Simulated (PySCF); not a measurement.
**Computed properties of Si(F)2(Br)(Me) (CH3BrF2Si), SMILES F[Si](F)(C)Br**

Si(F)2(Br)(Me) (CH₃BrF₂Si), SMILES C[Si](F)(F)Br. The structure is a stationary point at PBE0-D3(BJ)/def2-SVP. The values are those of a single conformer. All values are computed for the isolated molecule unless a solvent is named; none is compared with measurement here.

**Structure.** The optimised structure has Cs symmetry. All 18 harmonic modes at PBE0-D3(BJ)/def2-SVP (PySCF) are real, so it is a minimum. With heavy atoms numbered as in [CH3:1][Si:2]([F:3])([F:4])[Br:5], the shortest bond between them is Si2–F4 at 1.610 Å and the longest Si2–Br5 at 2.198 Å.

**Vibrations.** The strongest infrared lines (harmonic, unscaled, degenerate partners summed) lie at 915 cm⁻¹ (177 km/mol, F 45 %, Si 44 %), 978 cm⁻¹ (165 km/mol, Si 49 %, F 45 %), 803 cm⁻¹ (142 km/mol, H 59 %, C 22 %, Si 16 %). The softest mode is at 136 cm⁻¹ and the zero-point energy is 27.9 kcal/mol.

**Electronic structure.** CAM-B3LYP/def2-TZVP (PySCF) places the frontier levels at -10.33 and 1.40 eV, a gap of 11.73 eV, and gives a dipole moment of 2.38 D and a mean polarisability of 52.0 bohr³. PBE/def2-TZVP (PySCF) at the same geometry gives -7.66 and -0.49 eV, so its gap is 4.56 eV narrower. An orbital gap is neither the optical nor the fundamental gap.

**Excitations.** TDA-ωB97X/def2-SVPD (PySCF) has S1 at 7.95 eV (156 nm, f = 0.054, bright); the most intense of the 10 singlets computed lies at 9.91 eV (f = 0.25). T1 (TDA) is at 7.38 eV, 0.57 eV under S1. TDA-PBE/def2-SVPD (PySCF) puts S1 at 7.01 eV. No vertical singlet excitation falls in the visible range (under 3.1 eV).

**NMR.** GIAO shifts at HF/pcSseg-1 (PySCF) (non-relativistic, atoms alike by connectivity averaged): ¹³C at 2.2 ppm against TMS; ¹H at 1.0 ppm against TMS; ²⁹Si at -8.8 ppm against TMS; ¹⁹F at -99.7 ppm against CFCl3. Without spin–orbit terms, shifts of atoms bonded to Cl or Br come out too high.
